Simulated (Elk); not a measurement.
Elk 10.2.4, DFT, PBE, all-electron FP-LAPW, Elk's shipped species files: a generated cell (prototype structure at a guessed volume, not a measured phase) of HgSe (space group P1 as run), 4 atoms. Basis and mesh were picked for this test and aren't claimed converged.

```yaml
cell: 4.56, 4.56, 18.72 Å; 90, 90, 90°
task: ground state
xctype: 20
swidth: 0.001 Hartree
k mesh (ngridk): 4×4×1
maxscl: 100
rgkmax: 7 (default)
empty states an atom (nempty): 4 (default)
epspot (Hartree): 1e-06 (default)
epsengy (Hartree): 0.0001 (default)
k-points after symmetry: 16
largest_matrix_size: 1108
valence_states: 50
```

Settings of this run: mixtype = 0, beta0 = 0.3, tefvit = false; 4 threads, 1 BLAS thread.

```tsv
loop	total energy (Hartree)	RMS change in potential
1	-44180.5673703	-
2	-44177.9444115	0.1130030814
3	-44196.6929134	0.8615632384E-01
4	-44180.7108123	0.6239769734E-01
5	-44193.1728081	0.5708076404E-01
6	-44180.0055734	0.5052745669E-01
7	-44190.7399251	0.6121490487E-01
8	-44180.1637083	0.8395017700E-01
9	-44187.4807869	0.1181128673
10	-44179.2397302	0.1647469474
11	-44183.6850747	0.2279154710
12	-44178.8647803	0.3096234453
13	-44181.6793597	0.3929543570
14	-44181.6224233	0.4562635379
…	…	…
51	-44186.1287147	0.5538385039
52	-44184.9935767	0.5538385954
53	-44186.1287012	0.5538384685
54	-44184.9935688	0.5538385258
55	-44186.1286946	0.5538384508
56	-44184.9935642	0.5538384826
57	-44186.1286890	0.5538384367
58	-44184.9935613	0.5538384535
…	…	…
93	-44186.1286827	0.5538384150
94	-44184.9935622	0.5538384151
95	-44186.1286826	0.5538384153
96	-44184.9935623	0.5538384152
97	-44186.1286826	0.5538384153
98	-44184.9935619	0.5538384149
99	-44186.1286826	0.5538384147
100	-44184.9935619	-
```

The run ended without self-consistency in 100 loops.

### Question
What should be changed so that self-consistency is reached?

### Answer
This is not unique; one that fits is mixtype = 1, beta0 = 0.05 (default) (78 self-consistent loops) or mixtype = 1, beta0 = 0.1 (82 self-consistent loops), all else kept. The other changes of this size gave: mixtype = 1, beta0 = 0.01 (not converged). With more settings changed, the fewest of all runs of this system: mixtype = 3 (default), beta0 = not set, mixsdb = 12, broydpm = [0.4, 0.15] (default) (25). Counts are of single runs.
